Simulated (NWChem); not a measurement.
Two isomers of C2H4BFO2, each optimised at PBE0/def2-SVP with NWChem. Flexible species stand in one conformer each, which need not be the lowest. 

A: O=CB(F)CO
B: OB(C(=C)F)O

Problem. Which is lower in energy, by how much, and how do their other properties compare?

Solution. B is lower by 48.1 kcal/mol in electronic energy; with zero-point energies, B − A = -46.5 kcal/mol.
```csv
,A,B
highest occupied level (eV),-7.18,-7.57
orbital gap (eV),4.78,7.02
dipole (D),1.18,0.62
highest harmonic frequency (cm⁻¹),3897,3902
zero-point energy (kcal/mol),42.2,43.8
```
